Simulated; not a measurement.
# Screening in Sr3AlN3 (P6_3/m), part 2 of 2

Aim: the electronic dielectric constant of Sr3AlN3 (P6_3/m) by perturbation theory, a sum over states and the RPA step of G0W0.

Linear response on PBE, plane waves, PAW. Known limits of the many-body steps: not at the basis limit; no spin-orbit coupling; coarse k mesh.

So far. Step 2 (Response to a homogeneous field): One over ε∞ averages 0.15, under the quarter of exact exchange in PBE0, which by this rule of thumb may open the gap too far. Step 3 (Independent-particle spectrum): The sum gives ε∞ = 8.06 and 5.78 without local fields.

**3. Independent-particle spectrum (continued)**

Level of this step: independent-particle optics on PBE, plane waves, PAW; PAW set soft_1.

The loss function has structure finer than the step of the table below, so its rows give means over 0.5 eV, whole bins alone (the curve runs from 0 to 25 eV). Peaks (eV: height): xx=yy 10.20: 0.699, 11.80: 0.766, 13.70: 0.922, 18.60: 0.559; zz 10.70: 0.770, 13.20: 1.07.

Independent particles, no local fields, Gaussian width 0.2 eV. The loss function by photon energy; means over each step:

```tsv
photon energy (eV)	xx=yy	zz
0.5	0.00115	1.2e-5
1.0	0.0197	0.00173
1.5	0.0352	0.0117
2.0	0.0433	0.0299
2.5	0.0651	0.0477
3.0	0.0911	0.0578
3.5	0.171	0.0670
4.0	0.194	0.0840
4.5	0.175	0.114
5.0	0.163	0.124
5.5	0.187	0.146
6.0	0.198	0.188
6.5	0.226	0.220
7.0	0.224	0.233
7.5	0.234	0.208
8.0	0.265	0.238
8.5	0.307	0.305
9.0	0.349	0.366
9.5	0.417	0.405
10.0	0.587	0.458
10.5	0.601	0.660
11.0	0.554	0.682
11.5	0.691	0.540
12.0	0.745	0.772
12.5	0.655	0.925
13.0	0.745	1.02
13.5	0.867	0.972
14.0	0.867	0.867
14.5	0.873	0.823
15.0	0.754	0.734
15.5	0.503	0.509
16.0	0.429	0.412
16.5	0.397	0.352
17.0	0.270	0.236
17.5	0.245	0.273
18.0	0.396	0.252
18.5	0.533	0.332
19.0	0.422	0.344
19.5	0.288	0.340
20.0	0.260	0.369
20.5	0.311	0.334
21.0	0.394	0.341
21.5	0.426	0.390
22.0	0.432	0.431
22.5	0.448	0.424
23.0	0.488	0.464
23.5	0.539	0.530
24.0	0.544	0.547
24.5	0.592	0.665
```

**4. RPA screening from the G0W0 run**

Now the one-shot GW correction: screening in the RPA, then the self-energy of the levels asked for. This step takes PAW set soft_1 files.

This step: G0W0 on PBE, plane waves, PAW; PAW set soft_1.

input.yaml

```yaml
crystal:
  lattice:
    - [7.6614142586, 0.0, 0.0]
    - [-3.8307071293, 6.6349793769, 0.0]
    - [0.0, 0.0, 5.395857]
  atoms:
    - { symbol: Sr, position: [0.927824, 0.640649, 0.25] }
    - { symbol: Sr, position: [0.712825, 0.072176, 0.25] }
    - { symbol: Sr, position: [0.359351, 0.287175, 0.25] }
    - { symbol: Sr, position: [0.072176, 0.359351, 0.75] }
    - { symbol: Sr, position: [0.287175, 0.927824, 0.75] }
    - { symbol: Sr, position: [0.640649, 0.712825, 0.75] }
    - { symbol: Al, position: [0.66666667, 0.33333333, 0.75] }
    - { symbol: Al, position: [0.33333333, 0.66666667, 0.25] }
    - { symbol: "N", position: [0.893933, 0.589504, 0.75] }
    - { symbol: "N", position: [0.695571, 0.106067, 0.75] }
    - { symbol: "N", position: [0.410496, 0.304429, 0.75] }
    - { symbol: "N", position: [0.106067, 0.410496, 0.25] }
    - { symbol: "N", position: [0.304429, 0.893933, 0.25] }
    - { symbol: "N", position: [0.589504, 0.695571, 0.25] }
kpoints:
  mp_grid: { grid: [3, 3, 4] }
hamiltonian:
  xc: pbe
  pseudopotentials: { kind: paw, paw: { folder: soft_1 } }
scf:
  occupations: { method: fixed }
gw:
  n_empty_bands: 1031
  ecut_chi: 140.0
  qp_bands: [v4, c4]
  qp_kpoints: band_edges
  screening: { model: contour_deformation }
```

The run is started by

```
$ dft run input.yaml --threads 2 --pin off --max-ram 92160MiB --backend cuda --events-out ev --progress --plain --runs-dir out --devices 1 --max-vram 13GiB
```

Numbers of over 12 decimals in the logs are rounded to 6 here.

The log of the run:

```text
GPUs: using 1 of 1 available (devices: 1).
[...]
GPU FFT provider: cuFFT
GPU libraries: cuBLAS 13.8.2, cuFFT 12.4.0, cuSOLVER 12.3.4
Crystal: 14 atoms, lattice volume = 274.289 Å³
Basis set: ecut = 420 eV, 5329 PW (Γ)
Bands: 62, of which v1, the nominal top of the filled ones, is band 48 counted from 1 (47 counted from 0)
Symmetry: 12 space group operations
[...]
k-points: 9 of 36
[...]
0    52      9.9305    -5.2965    -4.0461    -9.3903  0.7098     9.9784     9.9781  root
[...]
8    49      9.2469    -6.9834    -3.8266   -11.0075  0.7237     9.4467     9.4444  root
     8    50      9.2469    -6.9834    -3.8266   -11.0075  0.7237     9.4467     9.4444  root
     8    51      9.8341    -5.3487    -3.8612    -9.3265  0.7284     9.9516     9.9507  root
     8    52      9.8341    -5.3487    -3.8612    -9.3265  0.7284     9.9516     9.9507  root
[key lines of the parts left out:]
SCF converged after 9 iterations
Free energy (F): -24655.477666 eV
Fermi energy:    7.260647 eV
```

The job ended after 69 s (1 × NVIDIA H100 80GB HBM3 (shared by 6 runs) with 2 threads of AMD EPYC 7R13 (Zen 3), shared host; peak memory 3.9 GiB).

Numbers from this step:

```
bands summed                                 : 1079
RPA ε∞ on this mesh (eigenvalues)            : 4.902, 8.574, 8.574
plane waves in the screening matrix          : 1037
G0W0 gap on the mesh                         : 0.9319 eV
k of the valence top                         : 0, 0, 0
k of the conduction bottom                   : 0, 0, 0
starting gap on the mesh                     : 0.4963 eV
least direct G0W0 gap on the computed points : 0.9319 eV
```

The gap on the mesh goes from 0.50 eV to 0.93 eV, a correction of +0.44 eV. Between the two edge states, bare exchange in place of the xc potential would open the gap by 6.57 eV, and correlation takes back 6.13 eV.

Mean over the mesh in bins of 0.25 1/Å. Table of static inverse dielectric function, diagonal by length of q+G:

```tsv
length of q+G (Å⁻¹)	static inverse dielectric function, diagonal
0.31	0.193
0.53	0.234
0.76	0.292
1.00	0.358
1.23	0.432
1.48	0.509
1.75	0.586
2.01	0.652
2.25	0.703
2.50	0.746
2.76	0.785
3.01	0.817
3.26	0.843
3.50	0.864
3.75	0.884
4.00	0.901
4.25	0.915
4.50	0.928
4.75	0.939
5.00	0.949
5.25	0.958
5.50	0.966
5.75	0.972
5.97	0.977
```

**5. The values together**

Times are wall times on 1 × NVIDIA H100 80GB HBM3 (shared by 6 runs) with 2 threads of AMD EPYC 7R13 (Zen 3), shared host, good to a factor of about two.

```tsv
method	mesh	ε∞, low	middle	high	mean	time
perturbation theory (local fields and xc kernel)	6×6×4 (response on 384 points)	5.27	7.41	7.41	6.69	2.5 min
sum over states (no local fields)	6×6×4	5.78	8.06	8.06	7.30	4 min
RPA with local fields, on the GW mesh	3×3×4	4.90	8.57	8.57	7.35	69 s
```

**6. Outcome**

| Quantity | Value |
| --- | --- |
| perturbation theory (local fields and xc kernel) | 5.27, 7.41, 7.41 |
| sum over states (no local fields) | 5.78, 8.06, 8.06 |
| RPA with local fields, on the GW mesh | 4.90, 8.57, 8.57 |

Mean Born effective charge: Sr1 2.28, Al7 1.31, N9 -2.72 e. Distinct peaks of the ε₂ (xx=yy) stand at 3.0 and 22.8 eV; the one at 3 eV is strongest. Distinct peaks of the loss function (xx=yy) stand at 10.2, 11.8, 13.7 and 18.6 eV; the one at 13.7 eV is strongest. The sum without local fields gives 7.30 in the mean against 6.69 by perturbation theory; local fields lower ε∞ and the xc kernel gives part of it back, though the sum also carries the error of its own mesh. The RPA values on the 3×3×4 mesh average 1.10 times those of perturbation theory (means 7.35 and 6.69, which can hide unlike anisotropies). Without the xc kernel RPA should lie a little lower; it lies higher here. Perturbation theory sums its response on a denser mesh of its own, so the coarser sum of the GW run is the likely cause. PBE usually puts the gap too low, which tends to raise ε∞. Ions are clamped, so the lattice part of the static constant is not in these numbers.

[Paths, hosts, dates, memory and timing lines, banners, echoed tables and standing remarks are left out of the program output.]

[Logs are printed without paths, hosts, clocks, repeated set-up lines and the standing remarks that a program may print on its own settings, such as how far it seeks lower states.]

[Runs of the session that timed out or met a known fault of the program may be left out.]

[Cells called generated may have been cut or substituted from an entry of the Crystallography Open Database or the Materials Project.]

[Hosts, paths, dates, database ids (printed as entryN), source tags and the programs' standing remarks are cut or masked in the printed files.]
